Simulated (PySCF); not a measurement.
Gas-phase reaction: NH₃ + SiH₄ + 4 CH ⇌ HSiNH₂ + C₄H₈ (trans-2-butene)

Computed with PySCF and rigid-rotor harmonic-oscillator thermochemistry at 1 bar. † marks an energy on the PBE0/def2-TZVP geometry and frequencies; other levels use their own. Open shells (unrestricted): CH (multiplicity 2, electronic degeneracy 4); the rest are closed-shell singlets. Spin-orbit splitting is ignored; it lowers the true energy and changes the entropy of CH. B3LYP is the form with VWN-RPA correlation. HSiNH₂: computed as isolated molecules; such fragments, hydroxides, amides, oligomers or adducts are transient or little studied in the gas. The harmonic model lacks anharmonicity and excited electronic states, which grow with temperature; levels with a mode under 35 cm⁻¹ are left out. Internal rotation in HSiNH₂, C₄H₈ (trans-2-butene) is treated as a harmonic vibration of one conformer, which makes the entropy rough. Warning, spin contamination: CH (B3LYP/def2-TZVP†, BLYP/def2-TZVP†, PBE/def2-TZVP†, PBE0/def2-QZVP†, PBE0/def2-TZVP, ωB97M-V/def2-TZVP†, ωB97X-V/def2-TZVP†).

```json
[
 {"level": "B3LYP/def2-TZVP†", "ΔE electronic, kJ": "-2330", "ΔH°(298 K), kJ": "-2226", "ΔS°(298 K), J/K": "-591", "ΔG°(1000 K), kJ": "-1619"},
 {"level": "BLYP/def2-TZVP†", "ΔE electronic, kJ": "-2315", "ΔH°(298 K), kJ": "-2212", "ΔS°(298 K), J/K": "-591", "ΔG°(1000 K), kJ": "-1605"},
 {"level": "PBE/def2-TZVP†", "ΔE electronic, kJ": "-2480", "ΔH°(298 K), kJ": "-2376", "ΔS°(298 K), J/K": "-591", "ΔG°(1000 K), kJ": "-1769"},
 {"level": "PBE0/def2-QZVP†", "ΔE electronic, kJ": "-2433", "ΔH°(298 K), kJ": "-2329", "ΔS°(298 K), J/K": "-591", "ΔG°(1000 K), kJ": "-1722"},
 {"level": "PBE0/def2-TZVP", "ΔE electronic, kJ": "-2437", "ΔH°(298 K), kJ": "-2333", "ΔS°(298 K), J/K": "-591", "ΔG°(1000 K), kJ": "-1726"},
 {"level": "ωB97M-V/def2-TZVP†", "ΔE electronic, kJ": "-2389", "ΔH°(298 K), kJ": "-2285", "ΔS°(298 K), J/K": "-591", "ΔG°(1000 K), kJ": "-1678"},
 {"level": "ωB97X-V/def2-TZVP†", "ΔE electronic, kJ": "-2373", "ΔH°(298 K), kJ": "-2270", "ΔS°(298 K), J/K": "-591", "ΔG°(1000 K), kJ": "-1663"}
]
```
ΔH° is lowest at PBE/def2-TZVP† and highest at BLYP/def2-TZVP†. No reference value is set beside these.
